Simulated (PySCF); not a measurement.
Gas-phase reaction: 2 ScF3 + 6 Cl = 2 ScCl3 + 3 F2

Energies from PySCF, thermal terms from the rigid-rotor harmonic-oscillator model, ideal gas at 1 bar. † marks an energy on the PBE0/def2-TZVP geometry and frequencies; other levels use their own. CCSD(T) freezes the core. 6-31G* has spherical d functions here. Open shells (unrestricted): Cl (multiplicity 2, electronic degeneracy 6); the rest are closed-shell singlets. Spin-orbit splitting is ignored; it lowers the true energy and changes the entropy of Cl. B3LYP is the form with VWN-RPA correlation. CCSD(T) isn't extrapolated to the basis-set limit; its ΔH°(298 K) is 557.2 kJ in def2-SVP and 466.1 kJ in def2-TZVPP. The harmonic model lacks anharmonicity and excited electronic states, which grow with temperature; levels with a mode under 35 cm⁻¹ are left out. Soft modes under 120 cm⁻¹ make the harmonic entropy rough for ScF3, ScCl3.

```
level                ΔE electronic, kJ  ΔH°(298 K), kJ  ΔS°(298 K), J/K  ΔG°(2500 K), kJ
-------------------  -----------------  --------------  ---------------  ---------------
B3LYP/6-31G*                       507             506             -328             1372
BLYP/def2-TZVP†                    430             432             -332             1313
CCSD(T)/def2-SVP†                  556             557             -332             1438
CCSD(T)/def2-TZVPP†                464             466             -332             1347
PBE/def2-TZVP†                     316             317             -332             1198
PBE0/def2-QZVP†                    420             422             -332             1303
PBE0/def2-TZVP                     404             406             -332             1287
ωB97M-V/def2-TZVP†                 403             405             -332             1286
ωB97X-V/def2-TZVP†                 424             426             -332             1307
```
ΔH° is lowest at PBE/def2-TZVP† and highest at CCSD(T)/def2-SVP†. No reference value is set beside these.
